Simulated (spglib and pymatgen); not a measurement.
```yaml
crystal:
  lattice:
    - [-1.87991, 1.87991, 6.77761]
    - [1.87991, -1.87991, 6.77761]
    - [1.87991, 1.87991, -6.77761]
  atoms:
    - { symbol: Tl, position: [0.00000, 0.00000, 0.00000] }
    - { symbol: Cu, position: [0.75000, 0.25000, 0.50000] }
    - { symbol: Cu, position: [0.25000, 0.75000, 0.50000] }
    - { symbol: S, position: [0.64799, 0.64799, 0.00000] }
    - { symbol: S, position: [0.35201, 0.35201, 0.00000] }
```

Problem. Give the reciprocal lattice vectors (with 2π) and the volume of the Brillouin zone.

Solution. rows in 1/Å:
```
0.0000  1.6711  0.4635
1.6711  0.0000  0.4635
1.6711  1.6711  0.0000
```

Zone volume 2.589 Å⁻³.

Problem. How many irreducible k-points remain of a Γ-centred 16×16×16 mesh, with time reversal?

Solution. 349 of 4096.

Problem. Give a standard band path and its points in this reciprocal basis.

Solution. Several could match; the one computed here: the path of Hinuma et al. (seekpath, lattice type tI2): Γ–X, X–P, P–N, N–Γ, Γ–M, M–S, S_0–Γ, X–R, G–M.

| point | k1 | k2 | k3 |
|---|---|---|---|
| Γ | 0.0000 | 0.0000 | 0.0000 |
| X | 0.0000 | 0.0000 | 0.5000 |
| P | 0.2500 | 0.2500 | 0.2500 |
| N | 0.0000 | 0.5000 | 0.0000 |
| M | 0.5000 | 0.5000 | -0.5000 |
| S | 0.2692 | 0.7308 | -0.2692 |
| S_0 | -0.2692 | 0.2692 | 0.2692 |
| R | -0.0385 | 0.0385 | 0.5000 |
| G | 0.5000 | 0.5000 | -0.0385 |

Structure: Materials Project mp-8676, relaxed with DFT. Analysis: spglib and pymatgen, 0.01 Å.
